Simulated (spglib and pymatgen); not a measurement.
```cif
data_BaO14P4V2
_chemical_formula_sum 'Ba1 V2 P4 O14'
_space_group_name_H-M_alt 'P-1'
_space_group_IT_number 2
_space_group_name_Hall '-P 1'
_cell_length_a 6.26197
_cell_length_b 6.38092
_cell_length_c 8.06332
_cell_angle_alpha 96.437
_cell_angle_beta 101.245
_cell_angle_gamma 105.912
loop_
_atom_site_label
_atom_site_type_symbol
_atom_site_symmetry_multiplicity
_atom_site_Wyckoff_symbol
_atom_site_fract_x
_atom_site_fract_y
_atom_site_fract_z
_atom_site_occupancy
Ba1 Ba 1 a 0.00000 0.00000 0.00000 1
V1 V 2 i 0.37960 0.69240 0.23060 1
P1 P 2 i 0.18590 0.47210 0.81020 1
P2 P 2 i 0.48000 0.24560 0.33370 1
O1 O 2 i 0.77820 0.35340 0.03190 1
O2 O 2 i 0.42920 0.02050 0.21910 1
O3 O 2 i 0.06180 0.66980 0.26050 1
O4 O 2 i 0.73870 0.39460 0.33830 1
O5 O 2 i 0.47320 0.23310 0.51850 1
O6 O 2 i 0.31400 0.35930 0.24140 1
O7 O 2 i 0.33100 0.31320 0.84220 1
```

### Question
Which lines does a powder of this crystal give with Cu Kα radiation (λ = 1.54184 Å)?

### Answer
Simulated powder pattern, Cu Kα, λ = 1.54184 Å (kinematic, ideal powder, no thermal factors, no anomalous dispersion; the 30 strongest lines at most, above 1 %, up to 2θ = 90°):

| 2θ (°) | d (Å) | I/Imax (%) | hkl |
|---|---|---|---|
| 11.37 | 7.786 | 100 | (001) |
| 16.66 | 5.320 | 92 | (-1 0 1) |
| 20.12 | 4.412 | 29 | (011) |
| 20.45 | 4.343 | 46 | (-1 1 1) |
| 21.04 | 4.223 | 35 | (101) |
| 22.84 | 3.893 | 14 | (002) |
| 23.95 | 3.715 | 27 | (1 1 -1) |
| 24.18 | 3.681 | 17 | (110) |
| 24.29 | 3.665 | 27 | (-1 0 2) |
| 28.81 | 3.099 | 34 | (1 1 -2) |
| 28.85 | 3.094 | 60 | (1 -2 0) |
| 29.40 | 3.038 | 56 | (012) |
| 29.61 | 3.017 | 34 | (2 -1 0) |
| 29.79 | 2.999 | 37 | (0 -2 1) |
| 29.80 | 2.999 | 23 | (1 -1 2) |
| 30.05 | 2.974 | 21 | (-2 1 1) |
| 30.44 | 2.937 | 28 | (102) |
| 30.50 | 2.931 | 12 | (1 -2 1) |
| 34.23 | 2.620 | 17 | (0 -2 2) |
| 35.16 | 2.553 | 19 | (0 -1 3) |
| 36.93 | 2.434 | 15 | (1 1 -3) |
| 37.42 | 2.403 | 13 | (120) |
| 38.03 | 2.366 | 16 | (210) |
| 38.18 | 2.357 | 19 | (2 -2 1) |
| 40.66 | 2.219 | 18 | (-2 0 3) |
| 41.25 | 2.189 | 15 | (103) |
| 45.02 | 2.014 | 16 | (030) |
| 45.17 | 2.007 | 21 | (-3 0 1) |
| 46.05 | 1.971 | 12 | (-3 1 2) |
| 46.67 | 1.946 | 12 | (004) |

Structure: Materials Project mp-557348, relaxed with DFT. Worked out with spglib and pymatgen to 0.01 Å.
